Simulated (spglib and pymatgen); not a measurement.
A powder of Ca2Ta2O6F is cubic.

Simulated powder pattern, Cu Kα, λ = 1.54184 Å (kinematic, ideal powder, no thermal factors, no anomalous dispersion; the 18 strongest lines at most, above 1 %, up to 2θ = 90°):

```json
[
 {"2θ (°)": "14.75", "I/Imax (%)": "50"},
 {"2θ (°)": "28.45", "I/Imax (%)": "41"},
 {"2θ (°)": "29.75", "I/Imax (%)": "100"},
 {"2θ (°)": "34.48", "I/Imax (%)": "30"},
 {"2θ (°)": "37.69", "I/Imax (%)": "8.1"},
 {"2θ (°)": "45.29", "I/Imax (%)": "14"},
 {"2θ (°)": "49.56", "I/Imax (%)": "51"},
 {"2θ (°)": "52.00", "I/Imax (%)": "13"},
 {"2θ (°)": "58.14", "I/Imax (%)": "6.2"},
 {"2θ (°)": "58.88", "I/Imax (%)": "44"},
 {"2θ (°)": "61.78", "I/Imax (%)": "9.6"},
 {"2θ (°)": "63.90", "I/Imax (%)": "8.0"},
 {"2θ (°)": "69.38", "I/Imax (%)": "12"},
 {"2θ (°)": "72.71", "I/Imax (%)": "7.3"},
 {"2θ (°)": "79.84", "I/Imax (%)": "4.9"},
 {"2θ (°)": "80.48", "I/Imax (%)": "18"},
 {"2θ (°)": "83.02", "I/Imax (%)": "14"},
 {"2θ (°)": "84.92", "I/Imax (%)": "4.7"}
]
```

Task: What lattice and cell parameters give these lines?

Result: With 1/d² = (h² + k² + l²)/a², the values of sin²θ stand in the ratios 3 : 11 : 12 : 16 : 19 : 27 : 32 : 35 : 43 : 44 : 48 : 51 : 59 : 64 : 75 : 76 : 80 : 83. Centring F, a = 10.404 Å, b = 10.404 Å, c = 10.404 Å, α = 90.00°, β = 90.00°, γ = 90.00°. Lines: 14.75° (111), 28.45° (311), 29.75° (222), 34.48° (400), 37.69° (331), 45.29° (511)+(333), 49.56° (440), 52.00° (531), 58.14° (533), 58.88° (622), 61.78° (444), 63.90° (551)+(711), 69.38° (731)+(553), 72.71° (800), 79.84° (751)+(555), 80.48° (662), 83.02° (840), 84.92° (753)+(911). The structure behind the pattern has space group Fd-3m, origin choice 1 (No. 227); the lines alone need not fix it.

Structure: Materials Project mp-14560, relaxed with DFT. By spglib and pymatgen, symprec 0.01 Å.
